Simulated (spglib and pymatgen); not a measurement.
Simulated powder pattern, Co Kα, λ = 1.79026 Å (kinematic, ideal powder, no thermal factors, no anomalous dispersion; the 14 strongest lines at most, above 1 %, up to 2θ = 90°):

```tsv
2θ (°)	I/Imax (%)
26.22	38
31.23	47
31.45	46
32.42	44
34.60	94
35.07	60
36.16	48
37.96	84
38.10	29
39.03	40
44.91	25
48.87	100
52.60	39
52.90	63
```

**Question.** Which structure gives this pattern?
(A) La3Sb4Au3, I-43d (No. 220), a = b = c = 10.2032 Å, α = β = γ = 90.00°
(B) Gd3Sb4Au3, I-43d (No. 220), a = b = c = 10.0051 Å, α = β = γ = 90.00°
(C) TlSbAu, Pna2₁ (No. 33), a = 6.6520 Å, b = 14.6365 Å, c = 6.6051 Å, α = β = γ = 90.00°
(D) Er3Sb4Au3, I-43d (No. 220), a = b = c = 9.9089 Å, α = β = γ = 90.00°

**Answer.** C, TlSbAu, Pna2₁ (No. 33), a = 6.6520 Å, b = 14.6365 Å, c = 6.6051 Å, α = β = γ = 90.00°

Other candidates: Gd3Sb4Au3, DFT-relaxed, Materials Project mp-1188599; La3Sb4Au3, DFT-relaxed, Materials Project mp-1190030; Er3Sb4Au3, DFT-relaxed, Materials Project mp-1105695.

The structure is the DFT-relaxed one (GGA, GGA+U or r2SCAN) of Materials Project entry mp-542839. Analysis: spglib and pymatgen, 0.01 Å.
